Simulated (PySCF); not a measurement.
Gas-phase reaction: BCl3 + 3 H2BNH2 → B3N3Cl3H3 + BH + 4 H2

Computed with PySCF (xtb for GFN2) and rigid-rotor harmonic-oscillator thermochemistry at 1 bar. † marks an energy on the PBE0/def2-TZVP geometry and frequencies; other levels use their own. MP2 freezes the core. 6-31G* has spherical d functions here. All species are closed-shell singlets. B3LYP is the form with VWN-RPA correlation. H2BNH2: computed as isolated molecules; such fragments, hydroxides, amides, oligomers or adducts are transient or little studied in the gas. MP2 isn't extrapolated to the basis-set limit; its ΔH°(298 K) is 108.3 kJ in def2-SVP and 109.8 kJ in def2-TZVPP. The harmonic model lacks anharmonicity and excited electronic states, which grow with temperature; levels with a mode under 35 cm⁻¹ are left out. Soft modes under 120 cm⁻¹ make the harmonic entropy rough for B3N3Cl3H3.

ΔH° and ΔS° at 298 K: B3LYP/6-31G* 126 kJ, 100 J/K; BLYP/def2-TZVP† 151 kJ, 101 J/K; GFN2-xTB 331 kJ, 104 J/K; MP2/def2-SVP† 108 kJ, 101 J/K; PBE/def2-SVP 153 kJ, 102 J/K.

**Question.** With the heat capacities included, give log10 K (1 bar) at 600, 800, 1800, 2000, 2500 K from B3LYP/6-31G*, BLYP/def2-TZVP†, GFN2-xTB, MP2/def2-SVP†, PBE/def2-SVP.

**Answer.** 
```json
[
 {"T (K)": "600", "B3LYP/6-31G*": "-5.0", "BLYP/def2-TZVP†": "-7.1", "GFN2-xTB": "-22.7", "MP2/def2-SVP†": "-3.4", "PBE/def2-SVP": "-7.2"},
 {"T (K)": "800", "B3LYP/6-31G*": "-1.8", "BLYP/def2-TZVP†": "-3.3", "GFN2-xTB": "-15.0", "MP2/def2-SVP†": "-0.6", "PBE/def2-SVP": "-3.4"},
 {"T (K)": "1800", "B3LYP/6-31G*": "4.0", "BLYP/def2-TZVP†": "3.4", "GFN2-xTB": "-1.8", "MP2/def2-SVP†": "4.6", "PBE/def2-SVP": "3.3"},
 {"T (K)": "2000", "B3LYP/6-31G*": "4.5", "BLYP/def2-TZVP†": "3.9", "GFN2-xTB": "-0.8", "MP2/def2-SVP†": "5.0", "PBE/def2-SVP": "3.8"},
 {"T (K)": "2500", "B3LYP/6-31G*": "5.3", "BLYP/def2-TZVP†": "4.9", "GFN2-xTB": "1.1", "MP2/def2-SVP†": "5.8", "PBE/def2-SVP": "4.8"}
]
```
